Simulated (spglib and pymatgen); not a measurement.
Space group P4/mbm (No. 127); a = b = 8.241 Å, c = 5.959 Å, α = β = γ = 90.00°

| atom | site | symmetry | x | y | z |
|---|---|---|---|---|---|
| Cs | 2a | 4/m.. | 0.0000 | 0.0000 | 0.0000 |
| Rb | 4h | m.2m | 0.3043 | 0.1957 | 0.5000 |
| Si | 2d | m.mm | 0.0000 | 0.5000 | 0.0000 |
| F | 8k | ..m | 0.1039 | 0.3961 | 0.2063 |
| F | 2b | 4/m.. | 0.5000 | 0.5000 | 0.5000 |
| F | 4g | m.2m | 0.3527 | 0.1473 | 0.0000 |

**Question.** Do the factor-group analysis of the Γ-point phonons.

**Answer.** Point group 4/mmm, 22 atoms in the primitive cell, 66 modes. Γ = 4A1g + 3A2g + 3B1g + 4B2g + 5Eg + 3A1u + 7A2u + 5B1u + B2u + 13Eu. Acoustic: A2u + Eu. IR active: 6A2u + 12Eu. Raman active: 4A1g + 3B1g + 4B2g + 5Eg. Silent: 3A2g + 3A1u + 5B1u + B2u. (Labels as in phonopy's character tables, standard setting.)

Coordinates from mp-7380 of the Materials Project (computed, not measured). Analysis: spglib and pymatgen, 0.01 Å.
